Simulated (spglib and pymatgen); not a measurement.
# AlNi2BO5 in Pbam

Space group Pbam (No. 55); a = 9.2740 Å, b = 12.0988 Å, c = 2.9251 Å, α = 90.00°, β = 90.00°, γ = 90.00°

| atom | site | symmetry | x | y | z |
|---|---|---|---|---|---|
| Al | 4g | ..m | 0.2385 | 0.3861 | 0.0000 |
| Ni | 2d | ..2/m | 0.0000 | 0.5000 | 0.5000 |
| Ni | 4h | ..m | 0.4982 | 0.2808 | 0.5000 |
| Ni | 2a | ..2/m | 0.0000 | 0.0000 | 0.0000 |
| B | 4g | ..m | 0.2699 | 0.1396 | 0.0000 |
| O | 4h | ..m | 0.3730 | 0.4223 | 0.5000 |
| O | 4g | ..m | 0.1213 | 0.1401 | 0.0000 |
| O | 4g | ..m | 0.3452 | 0.0400 | 0.0000 |
| O | 4g | ..m | 0.3413 | 0.2402 | 0.0000 |
| O | 4h | ..m | 0.1155 | 0.3568 | 0.5000 |

**Question.** Do the factor-group analysis of the Γ-point phonons.

**Answer.** Point group mmm, 36 atoms in the primitive cell, 108 modes. Γ = 16Ag + 16B1g + 8B2g + 8B3g + 10Au + 10B1u + 20B2u + 20B3u. Acoustic: B1u + B2u + B3u. IR active: 9B1u + 19B2u + 19B3u. Raman active: 16Ag + 16B1g + 8B2g + 8B3g. Silent: 10Au. (Labels as in phonopy's character tables, standard setting.)

Structure: Materials Project mp-1214877, relaxed with DFT. Analysis: spglib and pymatgen, 0.01 Å.
